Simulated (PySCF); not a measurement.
Gas-phase reaction: BCl + Cl ⇌ BCl₂

Method: PySCF energies plus ideal-gas RRHO corrections (1 bar). Table values come from the NASA 1993 polynomials. After a fit of one offset per element over all species, the range-separated, M06-2X, PBE0/def2-QZVP and CCSD(T)/def2-TZVPP enthalpies, where run, lie to one side of the table for BCl (+35 kJ/mol), BCl₂ (+48 kJ/mol): a fault of the table's entry, another state or a shared error of the levels is possible; this was not checked at source. † marks an energy on the PBE0/def2-TZVP geometry and frequencies. Open shells (unrestricted): Cl (multiplicity 2), BCl₂ (multiplicity 2); the rest are closed-shell singlets. Spin-orbit splitting is ignored; it lowers the true energy and changes the entropy of Cl. B3LYP is the form with VWN-RPA correlation. The table's entry may be an old estimate for BCl, BCl₂ (not checked at source).

B3LYP/def2-TZVP† gives ΔH°(298 K) = -338.3 kJ.

Problem. What does PBE0/def2-QZVP† give, and where does the table lie?

Solution. PBE0/def2-QZVP†: -368.8 kJ. Table: -342.2 kJ.
